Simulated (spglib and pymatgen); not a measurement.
```
CELL_PARAMETERS angstrom
      6.56394     0.00000     0.00000
      0.00000     6.56394     0.00000
      0.00000     0.00000     6.56394
ATOMIC_POSITIONS crystal
  Sr 0.87500 0.12500 0.62500
  Sr 0.12500 0.62500 0.87500
  Sr 0.62500 0.87500 0.12500
  Sr 0.37500 0.37500 0.37500
  Si 0.67207 0.67207 0.67207
  Si 0.57793 0.42207 0.92207
  Si 0.82793 0.32793 0.17207
  Si 0.92207 0.57793 0.42207
  Si 0.17207 0.82793 0.32793
  Si 0.07793 0.07793 0.07793
  Si 0.32793 0.17207 0.82793
  Si 0.42207 0.92207 0.57793
```

**Question.** Give the reciprocal lattice vectors (with 2π) and the volume of the Brillouin zone.

**Answer.** rows in 1/Å:
```
0.9572  0.0000  0.0000
0.0000  0.9572  0.0000
0.0000  0.0000  0.9572
```

Zone volume 0.8771 Å⁻³.

**Question.** Reduce the Γ-centred 4×4×4 Monkhorst–Pack mesh by symmetry and time reversal: how many points are left?

**Answer.** 10 of 64.

**Question.** Which high-symmetry points and path would a band plot use?

**Answer.** This is not unique; one that fits is the path of Hinuma et al. (seekpath, lattice type cP2): Γ–X, X–M, M–Γ, Γ–R, R–X, R–M.

```json
[
 {"point": "Γ", "k1": "0.0000", "k2": "0.0000", "k3": "0.0000"},
 {"point": "X", "k1": "0.0000", "k2": "0.5000", "k3": "0.0000"},
 {"point": "M", "k1": "0.5000", "k2": "0.5000", "k3": "0.0000"},
 {"point": "R", "k1": "0.5000", "k2": "0.5000", "k3": "0.5000"}
]
```

Structure: Materials Project mp-14172, relaxed with DFT. (spglib and pymatgen; tolerance 0.01 Å.)
